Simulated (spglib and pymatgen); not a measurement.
## Y$_{3}$In in P6₃/mmc

Space group P6₃/mmc (No. 194); a = b = 6.9065 Å, c = 5.6579 Å, α = β = 90.00°, γ = 120.00°

```tsv
atom	site	symmetry	x	y	z
Y	6h	mm2	0.1713	0.3426	0.2500
In	2d	-6m2	0.6667	0.3333	0.2500
```

In a 2×2×2 supercell of the conventional cell, repeated periodically, the In atom at (0.6667, 0.3333, 0.2500) of the first cell is removed; no atom relaxes.

Task: Which space group has the crystal after this change?

Result: Hexagonal, point group -6m2 (order 12, from 24), Pearson symbol hP63. Sites in one of the equivalent settings:

Space group P-6m2 (No. 187); a = b = 13.8131 Å, c = 11.3158 Å, α = β = 90.00°, γ = 120.00°

```
atom  site  symmetry       x       y       z
----  ----  --------  ------  ------  ------
Y       6n       .m.  0.0810  0.1620  0.2500
Y       6n       .m.  0.5810  0.1620  0.2500
Y      12o         1  0.0810  0.4190  0.2500
Y       6l       m..  0.2523  0.0046  0.0000
Y       6m       m..  0.2523  0.0046  0.5000
Y       3j       mm2  0.4954  0.2477  0.0000
Y       3k       mm2  0.4954  0.2477  0.5000
Y       3j       mm2  0.2523  0.5046  0.0000
Y       3k       mm2  0.2523  0.5046  0.5000
In      1b      -6m2  0.0000  0.0000  0.5000
In      3j       mm2  0.0000  0.5000  0.0000
In      3k       mm2  0.5000  0.5000  0.5000
In      6n       .m.  0.3333  0.1667  0.2500
In      2h       3m.  0.3333  0.6667  0.2500
```

The structure is the DFT-relaxed one (GGA, GGA+U or r2SCAN) of Materials Project entry mp-1187884. Analysis: spglib and pymatgen, 0.01 Å.
